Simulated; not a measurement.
Unnamed-code run on the (100) slab of AlB2 (cut from a parent of space group no. 191; 9 atoms in the cell): self-consistent single point.

Method: PBEsol, default PAW files made with PBE (plane waves; the unnamed code).

```yaml
crystal:
  lattice:
    - [3.00097, 0.00000, 0.00000]
    - [0.00000, 3.25022, 0.00000]
    - [0.00000, 0.00000, 20.93038]
  atoms:
    - { symbol: Al, position: [0.25000, 0.00000, 0.37583] }
    - { symbol: B, position: [0.75000, 0.50000, 0.33444] }
    - { symbol: B, position: [0.75000, 0.50000, 0.41722] }
    - { symbol: Al, position: [0.75000, 0.00000, 0.50000] }
    - { symbol: B, position: [0.25000, 0.50000, 0.45861] }
    - { symbol: B, position: [0.25000, 0.50000, 0.54139] }
    - { symbol: Al, position: [0.25000, 0.00000, 0.62417] }
    - { symbol: B, position: [0.75000, 0.50000, 0.58278] }
    - { symbol: B, position: [0.75000, 0.50000, 0.66556] }
```

Reference input (self-consistent single point, DFT, PBEsol, plane waves, default PAW files made with PBE): basis.ecutwfc = 30.9 Ry; kpoints.mp_grid.grid = 10 9 1; hamiltonian.xc = pbesol; hamiltonian.pseudopotentials = {kind: paw} (the program's default PAW files); scf.occupations.method = gaussian; scf.occupations.width = 0.0073 Ry. This run's input differs from it in these lines:

Input for the unnamed code:
```diff
@@ -18,3 +18,3 @@
 kpoints:
-  mp_grid: { grid: [10, 9, 1] }
+  mp_grid: { grid: [7, 6, 1] }
 hamiltonian:
```

Output, abridged:

```
SCF iter   1: F=—  HF=-2484.798647 eV  |F-HF|=—  |Δ(HF+E_count)|=         —  Δρ=3.57e-3  dr2=4.75e-2  ethr=1.77e-3  ⟨swp⟩=9.0  Hψ=2646  notcnv=0  defer=3
all-band conjugate gradients solve this SCF's bands
preconditioner: auto → LDOS
SCF iter   2: F=—  HF=-2484.789181 eV  |F-HF|=—  |Δ(HF+E_count)|=   9.47e-3  Δρ=1.41e-3  dr2=1.10e-2  ethr=1.76e-4  ⟨swp⟩=2.5  Hψ=767  notcnv=0  defer=32
   [... lines left out ...]
SCF iter   4: F=—  HF=-2484.788972 eV  |F-HF|=—  |Δ(HF+E_count)|=   5.76e-5  Δρ=2.02e-4  dr2=2.79e-4  ethr=2.27e-6  ⟨swp⟩=3.5  Hψ=707  notcnv=0  defer=32
SCF iter   5: F=—  HF=-2484.788919 eV  |F-HF|=—  |Δ(HF+E_count)|=   5.21e-5  Δρ=4.36e-5  dr2=9.20e-6  ethr=1.03e-6  ⟨swp⟩=2.5  Hψ=485  notcnv=0  defer=32
SCF iter   6: F=—  HF=-2484.788992 eV  |F-HF|=—  |Δ(HF+E_count)|=   7.29e-5  Δρ=8.28e-6  dr2=4.14e-7  ethr=3.41e-8  ⟨swp⟩=2.6  Hψ=579  notcnv=0  defer=32
SCF iter   7: F=-2484.788993 eV  HF=-2484.788992 eV  |F-HF|=3.75e-8  |Δ(HF+E_count)|=   1.47e-7  Δρ=1.92e-6  dr2=1.08e-8  ethr=3.70e-10  ⟨swp⟩=15.2  Hψ=2398  notcnv=0
SCF 1 converged in 7 iterations: F = -2484.788993 eV  dr2 = 1.08e-8
Free energy (F): -2484.788993 eV
Internal energy: -2484.774896 eV  (E = F + TS)
E sigma→0 (E₀):  -2484.781944 eV
Entropy (-TS):   -0.014097 eV (-1.566 meV/atom)
Fermi energy:    0.605205 eV
--- Forces (eV/Å), atoms counted from 1 ---
  atom   1  Al     0.00000000     0.00000000    -1.67661557
  atom   2  B      0.00000000     0.00000000     1.14205827
  atom   3  B      0.00000000     0.00000000    -0.08973239
  atom   4  Al    -0.00000000     0.00000000     0.00000000
  atom   5  B      0.00000000     0.00000000     0.28552717
  atom   6  B      0.00000000     0.00000000    -0.28552717
  atom   7  Al     0.00000000     0.00000000     1.67661557
  atom   8  B      0.00000000     0.00000000     0.08973239
  atom   9  B      0.00000000     0.00000000    -1.14205827
--- Stress (GPa, compression-positive) ---
       -4.786473       0.000000       0.000000
        0.000000      -5.328798       0.000000
        0.000000       0.000000       0.483690
  P = ⅓ Tr σ = -3.2105 GPa (-32.105 kbar)
  The stress holds the Pulay correction. Without it, at fixed plane waves, as pw.x and ABINIT print it: P = -3.2890 GPa
```

The run converged in 7 iterations. Against the reference run the free energy goes up by 6.8 meV/atom and the largest force goes from 1.781 to 1.677 eV/Å.

The starting cell has typed, rounded lattice constants, without a prior relaxation at this level. The slab is cut from that crystal, and its faces are unrelaxed. Its lattice was rescaled by up to half a per cent. Spin polarisation is off, though cut faces can carry moments; the slab shows no gap. Forces in this geometry exceed 1 eV/Å.
